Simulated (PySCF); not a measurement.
Gas-phase reaction: 3 C₂H₆ ⇌ C₃H₆ (propylene) + 3 CH₄

Computed with PySCF and rigid-rotor harmonic-oscillator thermochemistry at 1 bar. 'Table' is the NASA 1993 thermochemical table (part measured, part estimated). † marks an energy on the PBE0/def2-TZVP geometry and frequencies; other levels use their own. CCSD(T) freezes the core. 6-31G* has spherical d functions here. All species are closed-shell singlets. CCSD(T) isn't extrapolated to the basis-set limit; its ΔH°(298 K) is 61.5 kJ in def2-SVP and 50.7 kJ in def2-TZVPP. The harmonic model lacks anharmonicity and excited electronic states, which grow with temperature; levels with a mode under 35 cm⁻¹ are left out. Internal rotation in C₂H₆, C₃H₆ (propylene) is treated as a harmonic vibration of one conformer, which makes the entropy rough.

ΔH° and ΔS° at 298 K: table 47 kJ, 138 J/K; CCSD(T)/def2-SVP† 61 kJ, 140 J/K; HF/6-31G* 58 kJ, 141 J/K; HF/def2-TZVP† 41 kJ, 140 J/K.

With the heat capacities included, give log10 K at 500, 1400, 1600, 2000, 2500 K for each.


```json
[
 {"T (K)": "500", "table": "2.3", "CCSD(T)/def2-SVP†": "1.0", "HF/6-31G*": "1.3", "HF/def2-TZVP†": "3.1"},
 {"T (K)": "1400", "table": "5.6", "CCSD(T)/def2-SVP†": "5.1", "HF/6-31G*": "5.3", "HF/def2-TZVP†": "5.9"},
 {"T (K)": "1600", "table": "5.8", "CCSD(T)/def2-SVP†": "5.4", "HF/6-31G*": "5.5", "HF/def2-TZVP†": "6.0"},
 {"T (K)": "2000", "table": "6.1", "CCSD(T)/def2-SVP†": "5.7", "HF/6-31G*": "5.8", "HF/def2-TZVP†": "6.2"},
 {"T (K)": "2500", "table": "6.4", "CCSD(T)/def2-SVP†": "5.9", "HF/6-31G*": "6.0", "HF/def2-TZVP†": "6.3"}
]
```
Ten kJ in ΔG° is worth 1.04 decades in K at 500 K and 0.21 at 2500 K. Holding ΔH° and ΔS° at their 298 K values would give 6.2 (table), 6.0 (CCSD(T)/def2-SVP†), 6.1 (HF/6-31G*) at 2500 K.
